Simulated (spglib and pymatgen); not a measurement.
# GdRh$_{2}$ structure problem

A powder of GdRh₂ is cubic.

Simulated powder pattern, Fe Kα, λ = 1.93735 Å (kinematic, ideal powder, no thermal factors, no anomalous dispersion; the 18 strongest lines at most, above 1 %, up to 2θ = 90°):

```
2θ (°)  I/Imax (%)
------  ----------
42.67           41
50.50          100
52.92           28
78.12           15
83.88           33
```

### Question
What lattice and cell parameters give these lines?

### Answer
With 1/d² = (h² + k² + l²)/a², the values of sin²θ stand in the ratios 8 : 11 : 12 : 24 : 27. Centring F, a = 7.5313 Å, b = 7.5313 Å, c = 7.5313 Å, α = 90.00°, β = 90.00°, γ = 90.00°. Lines: 42.67° (220), 50.50° (311), 52.92° (222), 78.12° (422), 83.88° (511)+(333). The structure behind the pattern has space group Fd-3m, origin choice 1 (No. 227); the lines alone need not fix it.

The structure is the DFT-relaxed one (GGA, GGA+U or r2SCAN) of Materials Project entry mp-20084. Analysis: spglib and pymatgen, 0.01 Å.
